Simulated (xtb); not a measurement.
xtb input:

```bash
xtb mol.xyz --gfn 2 --sp --chrg 1 --uhf 0
```
mol.xyz:
```
9

Si     0.09668247    -0.32180154    -0.66804310
Br    -0.28005872     0.28684177     1.36653600
O      0.65315036     1.11873306    -1.61191420
O     -1.18903519    -0.61283859    -1.57120739
O      1.41517202    -1.18977826    -0.91639748
H      0.05565989     1.52445275    -2.26433038
H     -2.02636728    -0.96279239    -1.24898826
H      1.79833889    -1.81012309    -0.28729231
H      1.58657150     1.18529247    -1.87939323
```

**Question.** What final total energy does it print?

**Answer.** -19.75996 Eh (GFN2-xTB).

It need not be the lowest isomer of its formula.
